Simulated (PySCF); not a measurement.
Gas-phase reaction: 2 GaI3 + 6 H → 2 GaH3 + 3 I2

Computed with PySCF and rigid-rotor harmonic-oscillator thermochemistry at 1 bar. † marks an energy on the PBE0/def2-TZVP geometry and frequencies; other levels use their own. MP2 and CCSD(T) freeze the core. Open shells (unrestricted): H (multiplicity 2); the rest are closed-shell singlets. I: scalar-relativistic def2 core potential, no spin-orbit coupling. Ga: all electrons, no relativistic terms. GaH3: computed as isolated molecules; such fragments, hydroxides, amides, oligomers or adducts are transient or little studied in the gas. MP2 isn't extrapolated to the basis-set limit; its ΔH°(298 K) is -332.0 kJ in def2-SVP and -386.0 kJ in def2-TZVPP. CCSD(T) isn't extrapolated to the basis-set limit; its ΔH°(298 K) is -449.7 kJ in def2-SVP and -512.8 kJ in def2-TZVPP. The harmonic model lacks anharmonicity and excited electronic states, which grow with temperature; levels with a mode under 35 cm⁻¹ are left out. Soft modes under 120 cm⁻¹ make the harmonic entropy rough for GaI3.

| level | ΔE electronic, kJ | ΔH°(298 K), kJ | ΔS°(298 K), J/K | ΔG°(800 K), kJ |
|---|---|---|---|---|
| CCSD(T)/def2-TZVPP† | -577 | -513 | -242 | -297 |
| HF/def2-TZVP† | -308 | -243 | -242 | -28 |
| M06-2X/def2-TZVP† | -537 | -472 | -242 | -257 |
| MP2/def2-SVP† | -397 | -332 | -242 | -117 |
| PBE/def2-SVP | -563 | -501 | -242 | -286 |
| PBE0/def2-QZVP† | -593 | -528 | -242 | -313 |
| PBE0/def2-SVP† | -534 | -469 | -242 | -254 |
| r2SCAN/def2-TZVP† | -582 | -518 | -242 | -302 |
| ωB97M-V/def2-TZVP† | -625 | -560 | -242 | -345 |
ΔH° is lowest at ωB97M-V/def2-TZVP† and highest at HF/def2-TZVP†. No reference value is set beside these.
